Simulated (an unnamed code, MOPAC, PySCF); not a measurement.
Isomers of C4H8O: 1 is CCC(C)=O, 2 is CC(C)C=O; one conformer of each (the lowest of an xTB search), B3LYP-D3(BJ)/def2-TZVP minima.
Isomer 1 (charge 0, multiplicity 1, Z-matrix in Å and degrees):
```
C
H 1 1.0957
H 1 1.0963 2 104.93
C 1 1.5180 2 107.80 3 -113.98
O 4 1.2091 1 122.05 2 -128.07
C 4 1.5131 5 121.69 1 -179.71
H 6 1.0875 4 110.05 5 -7.57
H 6 1.0923 7 110.07 4 122.50
H 6 1.0934 7 109.28 8 117.16
C 1 1.5206 2 111.37 3 120.26
H 10 1.0896 1 110.89 2 -178.88
H 10 1.0901 11 107.25 1 121.27
H 10 1.0907 11 108.54 12 116.98
```
Isomer 2 (charge 0, multiplicity 1, Z-matrix in Å and degrees):
```
C
H 1 1.0919
C 1 1.5091 2 107.08
O 3 1.2028 1 125.52 2 0.02
H 3 1.1146 4 120.35 1 -180.00
C 1 1.5331 2 109.86 3 -118.54
H 6 1.0909 1 111.45 2 55.90
H 6 1.0911 7 108.18 1 121.30
H 6 1.0930 7 108.17 8 116.41
C 1 1.5331 2 109.86 3 118.54
H 10 1.0909 1 111.45 2 -55.87
H 10 1.0911 11 108.19 1 -121.30
H 10 1.0930 11 108.17 12 -116.41
```

No zero-point or thermal terms.

Rows in STO-3G carry no dispersion term and start afresh at each structure. The state reached by PM3, PM7 isn't checked; PM7 holds dispersion and hydrogen-bond terms.

The values were computed with the unnamed code with Gaussian orbitals; MOPAC for PM3, PM7 (differences of heats of formation); PySCF for STO-3G rows, the dispersion terms. Each number belongs to the level named beside it.

Task: One of these levels gives 2.97 kcal/mol for the electronic energy of isomer 2 less that of isomer 1. Name it.
(A) HF/STO-3G
(B) PM3
(C) PM7
(D) B3LYP-D4/def2-TZVPP

Result: B, PM3. The others give 8.42 (PM7), 5.81 (HF/STO-3G), 7.26 (B3LYP-D4/def2-TZVPP)
